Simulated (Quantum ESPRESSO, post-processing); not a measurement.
# Complex bands of KZnCl3 (cubic perovskite type) under compression and tension, part 2 of 2

Wanted: energy, gap and decay constants of KZnCl3 (cubic perovskite type) over a range of lattice constants.

Quantum ESPRESSO 7.5; plane-wave DFT, PBE, GBRV ultrasoft pseudopotentials.

So far. Step 6 (Ground state, a = 5.094 Å): The run needed 11 iterations to bring the estimated error under 1e-09 Ry.

The structure was built from a prototype and need not be the compound's stable phase.

## (9) Complex band structure, a = 5.247 Å

Input file a3.cbs.in:

```
&inputcond
  outdir = './out'
  prefixl = 'a3.scf'
  band_file = 'a3.cbs'
  ikind = 0
  ewind = 4.0
  epsproj = 1e-05
  nz1 = 7
  energy0 = 7.02
  denergy = -0.27
/
3
  0.00000000 0.00000000 1.00000000
  0.50000000 0.00000000 1.00000000
  0.50000000 0.50000000 1.00000000
31
```

Command:

```bash
$ OMP_NUM_THREADS=1 mpirun -n 4 pwcond.x -in a3.cbs.in > a3.cbs.out
```

Elapsed: 3.5 min, on 4 MPI ranks of Intel Xeon 6975P-C (Granite Rapids), shared host; peak memory 0.45 GiB; 14 min of CPU time.

Read from the output:

| Quantity | Value |
| --- | --- |
| peak of the smallest κ at the zone centre | 0.144 Å⁻¹ |
| peak of the smallest κ at (1/2, 0) | 0.581 Å⁻¹ |
| peak of the smallest κ at (1/2, 1/2) | 0.516 Å⁻¹ |

K across = (0, 0) in the cell's reciprocal vectors; values within 0.0025 1/Å of each other count once, columns are sorted by size at each energy, a dash where no further value was kept. The Im kz of the slowest decaying states by energy, zero at the highest filled level of the SCF mesh:

```
energy (eV)  decay 1 (Å⁻¹)  decay 2 (Å⁻¹)  decay 3 (Å⁻¹)
      -1.08          0.332          0.486          0.526
      -0.81          0.148           0.28          0.532
      -0.54          0.144          0.164            0.4
      -0.27          0.097          0.291           0.41
       0.00           0.14          0.433            0.5
       0.27          0.144          0.512          0.551
       0.54          0.125          0.556          0.566
       0.81          0.074          0.557          0.606
       1.08          0.555          0.622          0.637
       1.35          0.551          0.632          0.661
       1.62          0.545          0.638          0.679
       1.89          0.537           0.64          0.693
       2.16          0.526           0.64          0.704
       2.43          0.514          0.637          0.711
       2.70          0.499          0.632          0.715
       3.24           0.46          0.617          0.716
       3.51          0.071          0.436          0.606
       3.78          0.124          0.408          0.593
       4.05          0.154          0.376          0.579
       4.32          0.174          0.337          0.563
       4.59          0.188           0.29          0.545
       4.86          0.197          0.228          0.524
       5.13          0.134          0.203          0.501
       5.40          0.205          0.476          0.594
       5.67          0.204          0.447          0.556
       5.94            0.2          0.414          0.513
       6.21          0.192          0.375          0.465
       6.48          0.181          0.329          0.409
       6.75          0.167          0.271          0.339
       7.02          0.041          0.146          0.188
```

## (10) SCF with pw.x, a = 5.4 Å

Input file a4.scf.in:

```
&control
  prefix = 'a4.scf'
  outdir = './out'
  pseudo_dir = './pseudo'
  calculation = 'scf'
  tprnfor = .true.
/
&system
  ibrav = 0
  nat = 5
  ntyp = 3
  ecutwfc = 40
  ecutrho = 200
  occupations = 'fixed'
  nbnd = 29
/
&electrons
  conv_thr = 1e-09
  mixing_beta = 0.6
  electron_maxstep = 120
/
ATOMIC_SPECIES
  K   39.0983  k_pbe_v1.4.uspp.F.UPF
  Cl  35.4500  cl_pbe_v1.4.uspp.F.UPF
  Zn  65.3800  zn_pbe_v1.uspp.F.UPF
CELL_PARAMETERS angstrom
  5.40000000000000 0.00000000000000 0.00000000000000
  0.00000000000000 5.40000000000000 0.00000000000000
  0.00000000000000 0.00000000000000 5.40000000000000
ATOMIC_POSITIONS crystal
  K   0.000000000000 0.000000000000 0.000000000000
  Cl  0.500000000000 0.500000000000 0.000000000000
  Zn  0.500000000000 0.500000000000 0.500000000000
  Cl  0.500000000000 0.000000000000 0.500000000000
  Cl  0.000000000000 0.500000000000 0.500000000000
K_POINTS automatic
  6 6 6 0 0 0
```

Command:

```bash
$ OMP_NUM_THREADS=1 mpirun -n 4 pw.x -nk 4 -in a4.scf.in > a4.scf.out
```

Wall time 16 s (4 MPI ranks); peak memory 0.42 GiB.

Numbers from this step:

```
free energy                          : -8420.3067 eV
valence top, on the run's zero       : 0.8183 eV
conduction bottom, on the run's zero : 1.474 eV
gap by band count                    : 0.6558 eV
```

## (11) Complex bands with pwcond.x, a = 5.4 Å

a4.cbs.in is the input of step 9 with these lines changed:

```diff
@@ -2,4 +2,4 @@
   outdir = './out'
-  prefixl = 'a3.scf'
-  band_file = 'a3.cbs'
+  prefixl = 'a4.scf'
+  band_file = 'a4.cbs'
   ikind = 0
```

Command:

```bash
$ OMP_NUM_THREADS=1 mpirun -n 4 pwcond.x -in a4.cbs.in > a4.cbs.out
```

It took 3.9 min on 4 MPI ranks; peak memory 0.45 GiB; 16 min of CPU time.

Read from the output:

```
peak of the smallest κ at the zone centre : 0.12 Å⁻¹
peak of the smallest κ at (1/2, 0)        : 0.569 Å⁻¹
peak of the smallest κ at (1/2, 1/2)      : 0.554 Å⁻¹
```

K across = (0, 0) in the cell's reciprocal vectors; values within 0.0025 1/Å of each other count once, columns are sorted by size at each energy, a dash where no further value was kept. The Im kz of the slowest decaying states by energy, zero at the highest filled level of the SCF mesh:

```
energy (eV)  decay 1 (Å⁻¹)  decay 2 (Å⁻¹)  decay 3 (Å⁻¹)
      -1.08          0.366          0.472          0.559
      -0.81          0.258          0.413          0.493
      -0.54          0.512          0.618           1.11
      -0.27          0.078          0.261          0.387
       0.00           0.12          0.429            0.5
       0.27          0.114          0.515          0.551
       0.54          0.071          0.558          0.574
       0.81          0.561          0.617           0.62
       1.08           0.56          0.636          0.651
       1.35          0.558          0.647          0.677
       1.62          0.552          0.653          0.697
       1.89          0.544          0.656          0.713
       2.16          0.533          0.655          0.725
       2.43          0.519          0.653          0.734
       2.70          0.503          0.648          0.739
       3.24          0.116          0.462          0.632
       3.51          0.153          0.436          0.621
       3.78          0.177          0.406          0.608
       4.05          0.193           0.37          0.594
       4.32          0.205          0.327          0.577
       4.59          0.212          0.274          0.559
       4.86          0.202          0.215          0.538
       5.13          0.062          0.215          0.515
       5.40          0.213          0.489          0.608
       5.67          0.207           0.46           0.57
       5.94          0.197          0.427          0.529
       6.21          0.183          0.388          0.482
       6.48          0.164          0.342          0.427
       6.75          0.067          0.134          0.284
       7.02          0.095          0.204          0.265
```

## (12) The series side by side

Energy, gap and decay by lattice constant:

```
a (Å)  energy over the lowest (eV a cell)  gap on the mesh (eV)  slowest κ at mid-gap (1/Å)      at k across  peak of κ at the zone centre (1/Å)
4.789                               0.182                  1.75                       0.204  the zone centre                               0.219
4.941                               0.000                  1.53                       0.181  the zone centre                               0.193
5.094                               0.067                  1.22                       0.155  the zone centre                               0.170
5.247                               0.311                  0.92                       0.131  the zone centre                               0.144
5.400                               0.676                  0.66                       0.105  the zone centre                               0.120
```

## (13) A check by hand

Through 10 Å of barrier T ∝ exp(−2κd) is exp(−20 × 0.204) = 0.017 at a = 4.789 Å and exp(−20 × 0.105) = 0.12 at 5.400 Å, interfaces aside.

## (14) What came out

| Item | Value |
| --- | --- |
| lattice constant of least energy | 4.969 Å |
| at a = 4.789 Å: gap, slowest decay at mid-gap | 1.75 eV, 0.204 1/Å |
| at a = 4.941 Å: gap, slowest decay at mid-gap | 1.53 eV, 0.181 1/Å |
| at a = 5.094 Å: gap, slowest decay at mid-gap | 1.22 eV, 0.155 1/Å |
| at a = 5.247 Å: gap, slowest decay at mid-gap | 0.92 eV, 0.131 1/Å |
| at a = 5.400 Å: gap, slowest decay at mid-gap | 0.66 eV, 0.105 1/Å |

In words: At a = 4.941 Å, the point nearest the energy minimum, the gap is 1.53 eV and the slowest state decays with κ = 0.181 1/Å at mid-gap (PBE, GBRV ultrasoft). A third-order Birch-Murnaghan fit puts the least energy at a = 4.969 Å. As the lattice grows from 4.79 to 5.40 Å the gap falls (1.75 to 0.66 eV) and the slowest decay at mid-gap falls (0.204 to 0.105 1/Å). Of the three points across the current, the slowest decay belongs to the zone centre throughout. In a two-band model κ at mid-gap is 0.5123 √(m* E_g/4) with m* in electron masses; the values here ask for m* of 0.26 to 0.36, while κ/E_g runs from 0.116 to 0.160 1/(Å eV). κ at mid-gap is interpolated between grid points. Where the gap is indirect this mass is a fitting number, not a band mass. The cubic structure is imposed; its stability was not tested, and many such compounds tilt or take other structures. Only three points across the current were solved, and the gap is that of the SCF mesh. A semilocal gap is too small, and so are decay constants deep inside it.

[Logs are printed without paths, hosts, clocks, repeated set-up lines and the standing remarks that a program may print on its own settings, such as how far it seeks lower states.]

[Hosts, paths, dates, database ids (printed as entryN), source tags and the programs' standing remarks are cut or masked in the printed files.]

[Maps of the electrostatic potential energy from the unnamed code leave out the sawtooth potential of an applied field or a dipole correction, so their vacuum need not be flat; planar profiles and work functions include it.]
